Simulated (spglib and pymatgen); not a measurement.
```cif
data_As4Eu2Rh4
_chemical_formula_sum 'Eu2 As4 Rh4'
_space_group_name_H-M_alt 'I4/mmm'
_space_group_IT_number 139
_space_group_name_Hall '-I 4 2'
_cell_length_a 4.01747
_cell_length_b 4.01747
_cell_length_c 11.92708
_cell_angle_alpha 90.000
_cell_angle_beta 90.000
_cell_angle_gamma 90.000
loop_
_atom_site_label
_atom_site_type_symbol
_atom_site_symmetry_multiplicity
_atom_site_Wyckoff_symbol
_atom_site_fract_x
_atom_site_fract_y
_atom_site_fract_z
_atom_site_occupancy
Eu1 Eu 2 a 0.00000 0.00000 0.00000 1
As1 As 4 e 0.00000 0.00000 0.36745 1
Rh1 Rh 4 d 0.00000 0.50000 0.25000 1
```

Task: Do the factor-group analysis of the Γ-point phonons.

Result: Point group 4/mmm, 5 atoms in the primitive cell, 15 modes. Γ = A1g + B1g + 2Eg + 3A2u + 3Eu. Acoustic: A2u + Eu. IR active: 2A2u + 2Eu. Raman active: A1g + B1g + 2Eg. Silent: none. (Labels as in phonopy's character tables, standard setting.)

Coordinates from mp-638841 of the Materials Project (computed, not measured). (spglib and pymatgen; tolerance 0.01 Å.)
